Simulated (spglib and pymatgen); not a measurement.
A powder of Dy₂Be₂GeO₇ is tetragonal.

Simulated powder pattern, Cu Kα, λ = 1.54184 Å (kinematic, ideal powder, no thermal factors, no anomalous dispersion; the 18 strongest lines at most, above 1 %, up to 2θ = 90°):

```tsv
2θ (°)	I/Imax (%)
18.39	36
25.03	44
26.77	50
30.32	42
32.67	100
37.27	13
38.21	27
42.72	9.0
46.48	43
50.53	12
52.10	8.6
52.69	17
54.22	14
54.44	27
55.72	25
64.31	15
70.88	15
79.96	12
```

Question: Assign Miller indices and find the cell.

Answer: Centring P, a = 7.4477 Å, b = 7.4477 Å, c = 4.8255 Å, α = 90.00°, β = 90.00°, γ = 90.00°. Lines: 18.39° (001), 25.03° (111), 26.77° (210), 30.32° (201), 32.67° (211), 37.27° (002), 38.21° (310), 42.72° (311), 46.48° (212), 50.53° (410), 52.10° (330), 52.69° (401), 54.22° (411), 54.44° (312), 55.72° (331), 64.31° (213), 70.88° (521), 79.96° (522). The structure behind the pattern has space group P-42₁m (No. 113); the lines alone need not fix it.

Structure: Materials Project mp-20778, relaxed with DFT. Analysis: spglib and pymatgen, 0.01 Å.
